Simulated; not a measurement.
Constitutional and geometric isomers with formula C2H5B. Isolated molecules, 0 K electronic values unless said otherwise. One relaxed conformer stands for each flexible species; it need not be the lowest. Strings in code marks are SMILES.

Quantity: electronic energy of isomers of C2H5B relative to `BC=C`, in kcal/mol. The restricted reference of `BC=C` is unstable towards unrestricted orbitals.

A: `[H]/B=C/C`
B: `C=BC`
C: `B1CC1`

### Question
Order them by electronic energy of isomers of C2H5B relative to `BC=C` (lowest first) at the level frozen-core CCSD(T)/cc-pVTZ // B3LYP-D3(BJ)/def2-TZVP.

### Answer
B (2.57 kcal/mol), C (13.4 kcal/mol), A (18.3 kcal/mol)
